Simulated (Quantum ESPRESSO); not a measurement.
# Co5Ru3: parallel moments in the primitive cell, part 2 of 2

Wanted: the size of the moments of Co5Ru3 in the parallel state.

Quantum ESPRESSO 7.5; PBE; plane waves with GBRV 1.5 PBE potentials, no spin-orbit coupling.

So far, absolute magnetization (μB): step 2 (run 1 (ferro +++++)) 8.02.

## (3) Run 2 (no spin polarisation)

Input file pw.in:

```
&CONTROL
  calculation = 'scf'
  prefix = 'pwscf'
  outdir = './tmp'
  pseudo_dir = './pseudo'
  disk_io = 'nowf'
/
&SYSTEM
  ibrav = 0
  celldm(1) = 8
  nat = 8
  ntyp = 2
  ecutwfc = 40
  ecutrho = 280
  nbnd = 82
  occupations = 'smearing'
  smearing = 'fd'
  degauss = 0.00367493
/
&ELECTRONS
  conv_thr = 1.6d-08
  electron_maxstep = 150
  mixing_beta = 0.3
/
ATOMIC_SPECIES
Ru    101.0700 ru_pbe_v1.2.uspp.F.UPF
Co     58.9332 co_pbe_v1.2.uspp.F.UPF
CELL_PARAMETERS alat
   0.8626304489210    0.0000000000000    0.0000000000000
   0.0000000000000    0.8626304489210    0.0000000000000
   0.0000000000000    0.0000000000000    1.7252608978419
ATOMIC_POSITIONS crystal
Ru      0.0000000000    0.0000000000    0.0000000000
Co      0.5000000000    0.5000000000    0.0000000000
Co      0.5000000000    0.0000000000    0.2500000000
Ru      0.0000000000    0.5000000000    0.2500000000
Co      0.0000000000    0.0000000000    0.5000000000
Co      0.5000000000    0.5000000000    0.5000000000
Co      0.5000000000    0.0000000000    0.7500000000
Ru      0.0000000000    0.5000000000    0.7500000000
K_POINTS automatic
9 9 5 0 0 0
```

On the command line:

```console
OMP_NUM_THREADS=1 mpirun -n 4 pw.x -nk 4 -in pw.in > pw.out
```

What it wrote:

```text
[banner, memory and clock lines left out]
Program PWSCF v.7.5 starts

     Message from routine setup:
     using ibrav=0 with symmetry is DISCOURAGED, use correct ibrav instead

     bravais-lattice index     =            0
     lattice parameter (alat)  =       8.0000  a.u.
     unit-cell volume          =     657.3162 (a.u.)^3
     number of atoms/cell      =            8
     number of atomic types    =            2
     number of electrons       =       133.00
     number of Kohn-Sham states=           82
     kinetic-energy cutoff     =      40.0000  Ry
     charge density cutoff     =     280.0000  Ry
     scf convergence threshold =      1.6E-08
     mixing beta               =       0.3000
     number of iterations used =            8  plain     mixing
     Exchange-correlation= SLA  PW   PBE  PBE
                           (   1   4   3   4   0   0   0)

     celldm(1)=   8.000000  celldm(2)=   0.000000  celldm(3)=   0.000000
     celldm(4)=   0.000000  celldm(5)=   0.000000  celldm(6)=   0.000000

     crystal axes: (cart. coord. in units of alat)
               a(1) = (   0.862630   0.000000   0.000000 )
               a(2) = (   0.000000   0.862630   0.000000 )
               a(3) = (   0.000000   0.000000   1.725261 )

     reciprocal axes: (cart. coord. in units 2 pi/alat)
               b(1) = (  1.159245  0.000000  0.000000 )
               b(2) = (  0.000000  1.159245  0.000000 )
               b(3) = (  0.000000  0.000000  0.579622 )

     PseudoPot. # 1 for Ru read from file:
     ru_pbe_v1.2.uspp.F.UPF
     Pseudo is Ultrasoft + core correction, Zval = 16.0

     PseudoPot. # 2 for Co read from file:
     co_pbe_v1.2.uspp.F.UPF
     Pseudo is Ultrasoft + core correction, Zval = 17.0

     atomic species   valence    mass     pseudopotential
     Ru               16.00   101.07000     Ru( 1.00)
     Co               17.00    58.93320     Co( 1.00)

      8 Sym. Ops., with inversion, found

   Cartesian axes

     site n.     atom                  positions (alat units)
         1        Ru     tau(   1) = (   0.0000000   0.0000000   0.0000000  )
         2        Co     tau(   2) = (   0.4313152   0.4313152   0.0000000  )
         3        Co     tau(   3) = (   0.4313152   0.0000000   0.4313152  )
         4        Ru     tau(   4) = (   0.0000000   0.4313152   0.4313152  )
         5        Co     tau(   5) = (   0.0000000   0.0000000   0.8626304  )
         6        Co     tau(   6) = (   0.4313152   0.4313152   0.8626304  )
         7        Co     tau(   7) = (   0.4313152   0.0000000   1.2939457  )
         8        Ru     tau(   8) = (   0.0000000   0.4313152   1.2939457  )

     number of k points=    75  Fermi-Dirac smearing, width (Ry)=  0.0037
                       cart. coord. in units 2pi/alat
        k(    1) = (   0.0000000   0.0000000   0.0000000), wk =   0.0049383
        k(    2) = (   0.0000000   0.0000000   0.1159245), wk =   0.0098765
        k(    3) = (   0.0000000   0.0000000   0.2318490), wk =   0.0098765
        k(    4) = (   0.0000000   0.1288050   0.0000000), wk =   0.0098765
        k(    5) = (   0.0000000   0.1288050   0.1159245), wk =   0.0197531
        [... 70 further k-points ...]

     Dense  grid:    51905 G-vectors     FFT dimensions: (  40,  40,  75)

     Smooth grid:    22335 G-vectors     FFT dimensions: (  27,  27,  60)

     Check: negative core charge=   -0.000036

     Initial potential from superposition of free atoms

     starting charge     124.9999, renormalised to     133.0000

     negative rho (up, down):  2.368E-01 0.000E+00
     Starting wfcs are  104 randomized atomic wfcs

     Self-consistent Calculation

     iteration #  1     ecut=    40.00 Ry     beta= 0.30
     Davidson diagonalization with overlap
     ethr =  1.00E-02,  avg # of iterations =  2.8

     negative rho (up, down):  2.291E-01 0.000E+00

     total energy              =   -2049.16403142 Ry
     estimated scf accuracy    <      82.72708462 Ry

     iteration #  2     ecut=    40.00 Ry     beta= 0.30
     Davidson diagonalization with overlap
     ethr =  1.00E-02,  avg # of iterations =  3.2

     negative rho (up, down):  2.317E-01 0.000E+00

     total energy              =   -2065.85763937 Ry
     estimated scf accuracy    <     151.79764226 Ry

     [... further iterations left out ...]

     iteration # 19     ecut=    40.00 Ry     beta= 0.30
     Davidson diagonalization with overlap
     ethr =  5.41E-11,  avg # of iterations =  1.8

     negative rho (up, down):  2.314E-01 0.000E+00

     total energy              =   -2075.08646638 Ry
     estimated scf accuracy    <       0.00000003 Ry

     iteration # 20     ecut=    40.00 Ry     beta= 0.30
     Davidson diagonalization with overlap
     ethr =  2.01E-11,  avg # of iterations =  1.1

     negative rho (up, down):  2.315E-01 0.000E+00

     End of self-consistent calculation

     [... lines left out ...]
     the Fermi energy is    20.0407 ev

!    total energy              =   -2075.08646638 Ry
     estimated scf accuracy    <          3.4E-09 Ry
     smearing contrib. (-TS)   =      -0.00944832 Ry
     internal energy E=F+TS    =   -2075.07701806 Ry

     The total energy is F=E-TS. E is the sum of the following terms:
     one-electron contribution =    -908.33266460 Ry
     hartree contribution      =     543.49876023 Ry
     xc contribution           =    -240.72759341 Ry
     ewald contribution        =   -1469.51552029 Ry

     convergence has been achieved in  20 iterations
```

Elapsed: 2.9 min, on 4 MPI ranks of Arm Neoverse V1, shared host; peak memory 0.67 GiB.

This step gave:

| Item | Value |
| --- | --- |
| smearing term TS | 0.1286 eV |
| final state | non-magnetic (no spin polarisation) |

## (4) Energies of the orders

An order is kept where moments of 0.15 μB or more survive with the typed signs; meshes match where a doubled cell samples the same k points as the first cell.

Orders:

```
               start    final state  typed order kept  energy over the lowest (meV a seeded atom)  largest site moment (μB)  net moment (μB a cell of the first run)  mesh matched  CPU time (s)
         ferro +++++  ferromagnetic               yes                                           0                     1.712                                    7.099           yes          2667
no spin polarisation   non-magnetic                 -                                       77.78                         0                                        0           yes         700.1
```

## (5) Summary of results

```yaml
state_found: ferromagnetic (from ferro +++++)
largest_site_moment: 1.71 μB
state_without_moments: 77.8 meV a seeded atom higher
```

**Reading.** No opposed start was run, so this says nothing of the order that the crystal takes. The cell was built by rule and the atoms were not relaxed, which can move these energies.

[Logs and program files are shortened in this print: banners, set-up blocks, solver, clock and traceback lines can be left out without a mark of their own.]

[Logs are printed without paths, hosts, clocks, repeated set-up lines and the standing remarks that a program may print on its own settings, such as how far it seeks lower states.]

[Hosts, paths, dates, database ids (printed as entryN), source tags and the programs' standing remarks are cut or masked in the printed files.]

[Where a cell is said to come from a database of computed structures, the database is the Materials Project.]
